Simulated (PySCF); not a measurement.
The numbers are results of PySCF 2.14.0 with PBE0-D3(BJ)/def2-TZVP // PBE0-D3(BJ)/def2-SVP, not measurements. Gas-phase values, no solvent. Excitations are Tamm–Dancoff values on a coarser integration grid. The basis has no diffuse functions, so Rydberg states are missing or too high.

Reference species (SMILES): `[CH]1=Cc2cccc[c]2[AlH]1` (neutral, multiplicity 1).

```
Item                   Result
-------------------  --------
S1–T1 gap (TDA)       0.90 eV
LUMO                 -2.07 eV
S1 excitation (TDA)   3.44 eV
```

Changed species: `c12c(cccc1)[Si](C)(C)C=C2` (E = [Si](C)(C); the reference has E = [AlH]).

Task: Predict the effect on the S1–T1 gap (TDA), LUMO and S1 excitation (TDA).

Result: the S1–T1 gap (TDA) goes up by 0.65 eV, to 1.55 eV; the LUMO rises by 0.84 eV, to -1.23 eV; the S1 excitation (TDA) rises by 1.06 eV, to 4.50 eV.
